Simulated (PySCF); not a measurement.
Gas-phase reaction: 6 CH3CHO (ethanal) ⇌ 4 C3H6 (propylene) + 3 O2

Computed with PySCF and rigid-rotor harmonic-oscillator thermochemistry at 1 bar. 'Table' is the NASA 1993 thermochemical table (part measured, part estimated). † marks an energy on the PBE0/def2-TZVP geometry and frequencies; other levels use their own. 6-31G* has spherical d functions here. Open shells (unrestricted): O2 (multiplicity 3); the rest are closed-shell singlets.

```
level               ΔH°(298 K), kJ
------------------  --------------
table                       1076.0
HF/6-31G*                    939.5
M06-2X/def2-TZVP†           1058.8
PBE/def2-SVP                1006.9
PBE/def2-TZVP†                   …
PBE0/def2-QZVP†                  …
PBE0/def2-SVP†                   …
PBE0/def2-TZVP                   …
LDA/def2-TZVP†              1102.7
ωB97X-V/def2-TZVP†          1025.6
```

Q: What belongs in the gaps?

A: 
- PBE/def2-TZVP†, ΔH°(298 K), kJ: 1002.9
- PBE0/def2-QZVP†, ΔH°(298 K), kJ: 1015.0
- PBE0/def2-SVP†, ΔH°(298 K), kJ: 1017.1
- PBE0/def2-TZVP, ΔH°(298 K), kJ: 1006.5
